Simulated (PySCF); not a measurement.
C₂H₇F₃Si₂, SMILES [SiH3]CC[Si](F)(F)F, CAM-B3LYP/def2-SVP optimised geometry.

```
14

Si     0.57     0.03     0.00
C     -0.09    -0.88    -1.52
C     -1.62    -0.93    -1.61
Si    -2.20    -1.80    -3.12
F     -3.80    -1.85    -3.24
F     -1.66    -1.08    -4.45
F     -1.67    -3.31    -3.17
H      2.06     0.03     0.00
H      0.08    -0.64     1.24
H      0.08     1.44     0.00
H      0.33    -1.90    -1.52
H      0.33    -0.39    -2.42
H     -2.06    -1.44    -0.73
H     -2.06     0.09    -1.62
```

Density from CAM-B3LYP/def2-TZVP run with PySCF at that geometry.

Minimum of the electron density along straight lines between bonded atoms, close to the bond critical point (lines longer than 1.1 times the sum of covalent radii, or with two minima, are not listed):

```
bond     length / Å  ρ at the minimum / e bohr⁻³  ∇²ρ there / e bohr⁻⁵  position (fraction from the first atom)
-------  ----------  ---------------------------  --------------------  ---------------------------------------
Si1–C2        1.888                        0.121                  0.15                                     0.39
C2–C3         1.541                        0.233                 -0.54                                     0.49
C3–Si4        1.837                        0.139                  0.14                                     0.61
Si4–F5        1.601                        0.140                  0.96                                     0.42
Si4–F6        1.603                        0.140                  0.95                                     0.42
Si4–F7        1.603                        0.140                  0.95                                     0.42
Si1–H8        1.489                        0.121                  0.15                                     0.49
Si1–H9        1.491                        0.121                  0.15                                     0.49
Si1–H10       1.491                        0.121                  0.15                                     0.49
C2–H11        1.103                        0.270                 -0.90                                     0.64
C2–H12        1.103                        0.270                 -0.89                                     0.64
C3–H13        1.103                        0.269                 -0.89                                     0.64
C3–H14        1.103                        0.269                 -0.89                                     0.64
```
